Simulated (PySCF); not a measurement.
Gas-phase reaction: AlH(CH₃)₂ + C₂H₆ → Al(CH₃)₃ + CH₄

Energies from PySCF, thermal terms from the rigid-rotor harmonic-oscillator model, ideal gas at 1 bar. † marks an energy on the PBE0/def2-TZVP geometry and frequencies. MP2 freezes the core. All species are closed-shell singlets. B3LYP is the form with VWN-RPA correlation. Methyl groups turn as free rotors in AlH(CH₃)₂, Al(CH₃)₃. AlH(CH₃)₂: computed as isolated molecules; such fragments, hydroxides, amides, oligomers or adducts are transient or little studied in the gas. MP2 isn't extrapolated to the basis-set limit; its ΔH°(298 K) is -41.0 kJ in def2-SVP and -54.4 kJ in def2-TZVPP. The harmonic model lacks anharmonicity and excited electronic states, which grow with temperature; levels with a mode under 35 cm⁻¹ are left out. Internal rotation in C₂H₆ is treated as a harmonic vibration of one conformer, which makes the entropy rough.

ΔH° and ΔS° at 298 K: B3LYP/def2-TZVP† -49 kJ, -4 J/K; M06-2X/def2-TZVP† -57 kJ, -4 J/K; MP2/def2-SVP† -41 kJ, -4 J/K; MP2/def2-TZVPP† -54 kJ, -4 J/K.

With the heat capacities included, give log10 K (1 bar) at 500, 800, 1200, 1400, 2500 K from B3LYP/def2-TZVP†, M06-2X/def2-TZVP†, MP2/def2-SVP†, MP2/def2-TZVPP†.


```json
[
 {"T (K)": "500", "B3LYP/def2-TZVP†": "5.0", "M06-2X/def2-TZVP†": "5.8", "MP2/def2-SVP†": "4.1", "MP2/def2-TZVPP†": "5.5"},
 {"T (K)": "800", "B3LYP/def2-TZVP†": "3.1", "M06-2X/def2-TZVP†": "3.6", "MP2/def2-SVP†": "2.5", "MP2/def2-TZVPP†": "3.4"},
 {"T (K)": "1200", "B3LYP/def2-TZVP†": "2.0", "M06-2X/def2-TZVP†": "2.3", "MP2/def2-SVP†": "1.6", "MP2/def2-TZVPP†": "2.2"},
 {"T (K)": "1400", "B3LYP/def2-TZVP†": "1.7", "M06-2X/def2-TZVP†": "2.0", "MP2/def2-SVP†": "1.4", "MP2/def2-TZVPP†": "1.9"},
 {"T (K)": "2500", "B3LYP/def2-TZVP†": "0.8", "M06-2X/def2-TZVP†": "1.0", "MP2/def2-SVP†": "0.6", "MP2/def2-TZVPP†": "0.9"}
]
```
